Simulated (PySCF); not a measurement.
Gas-phase reaction: (CH₃)₃SiOH + 2 C₃H₄ (propyne) + 2 HCHO (formaldehyde) ⇌ CH₃Si(OH)₃ + 2 C₅H₈ (cyclic)

Method: PySCF energies (xtb for GFN2) plus ideal-gas RRHO corrections (1 bar). † marks an energy on the PBE0/def2-TZVP geometry and frequencies; other levels use their own. MP2 and CCSD(T) freeze the core. All species are closed-shell singlets. B3LYP is the form with VWN-RPA correlation. No R ln 2 is added for the mirror-image form of CH₃Si(OH)₃. CH₃Si(OH)₃: computed as isolated molecules; such fragments, hydroxides, amides, oligomers or adducts are transient or little studied in the gas. MP2 isn't extrapolated to the basis-set limit; its ΔH°(298 K) is -626.7 kJ in def2-SVP and -663.7 kJ in def2-TZVPP. CCSD(T) isn't extrapolated to the basis-set limit. The harmonic model lacks anharmonicity and excited electronic states, which grow with temperature; levels with a mode under 35 cm⁻¹ are left out. Internal rotation in (CH₃)₃SiOH, CH₃Si(OH)₃ is treated as a harmonic vibration of one conformer, which makes the entropy rough. Warning, point group unlike the PBE0 one: CH₃Si(OH)₃ (GFN2-xTB).

| level | ΔE electronic, kJ | ΔH°(298 K), kJ | ΔS°(298 K), J/K | ΔG°(2500 K), kJ |
|---|---|---|---|---|
| B3LYP/def2-TZVP† | -618 | -572 | -370 | 348 |
| BLYP/def2-TZVP† | -549 | -503 | -370 | 417 |
| CCSD(T)/def2-SVP† | -651 | -605 | -370 | 315 |
| GFN2-xTB | -849 | -807 | -384 | 145 |
| HF/def2-TZVP† | -621 | -575 | -370 | 345 |
| M06-2X/def2-TZVP† | -696 | -650 | -370 | 270 |
| MP2/def2-TZVPP† | -709 | -664 | -370 | 257 |
| PBE/def2-SVP | -670 | -628 | -364 | 272 |
| LDA/def2-TZVP† | -838 | -792 | -370 | 128 |
| ωB97M-V/def2-TZVP† | -695 | -649 | -370 | 272 |
| ωB97X-V/def2-TZVP† | -712 | -667 | -370 | 254 |
ΔH° is lowest at GFN2-xTB and highest at BLYP/def2-TZVP†. No reference value is set beside these.
